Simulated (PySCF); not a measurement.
Gas-phase reaction: 4 H₂Te + 2 C₂H₃ (vinyl) + C₄H₁₀ (isobutane) ⇌ 4 Te(CH₃)₂

Method: PySCF energies plus ideal-gas RRHO corrections (1 bar). † marks an energy on the PBE0/def2-TZVP geometry and frequencies. Open shells (unrestricted): C₂H₃ (vinyl) (multiplicity 2); the rest are closed-shell singlets. B3LYP is the form with VWN-RPA correlation. Te: scalar-relativistic def2 core potential, no spin-orbit coupling. The harmonic model lacks anharmonicity and excited electronic states, which grow with temperature; levels with a mode under 35 cm⁻¹ are left out. Internal rotation in C₄H₁₀ (isobutane) is treated as a harmonic vibration of one conformer, which makes the entropy rough. Soft modes under 120 cm⁻¹ make the harmonic entropy rough for Te(CH₃)₂.

```json
[
 {"level": "B3LYP/def2-TZVP†", "ΔE electronic, kJ": "-660", "ΔH°(298 K), kJ": "-566", "ΔS°(298 K), J/K": "-416", "ΔG°(1000 K), kJ": "-155"},
 {"level": "BLYP/def2-TZVP†", "ΔE electronic, kJ": "-640", "ΔH°(298 K), kJ": "-546", "ΔS°(298 K), J/K": "-416", "ΔG°(1000 K), kJ": "-135"},
 {"level": "M06-2X/def2-TZVP†", "ΔE electronic, kJ": "-749", "ΔH°(298 K), kJ": "-655", "ΔS°(298 K), J/K": "-416", "ΔG°(1000 K), kJ": "-244"},
 {"level": "r2SCAN/def2-TZVP†", "ΔE electronic, kJ": "-697", "ΔH°(298 K), kJ": "-603", "ΔS°(298 K), J/K": "-416", "ΔG°(1000 K), kJ": "-193"},
 {"level": "ωB97X-V/def2-TZVP†", "ΔE electronic, kJ": "-731", "ΔH°(298 K), kJ": "-637", "ΔS°(298 K), J/K": "-416", "ΔG°(1000 K), kJ": "-226"}
]
```
ΔH° is lowest at M06-2X/def2-TZVP† and highest at BLYP/def2-TZVP†. No reference value is set beside these.
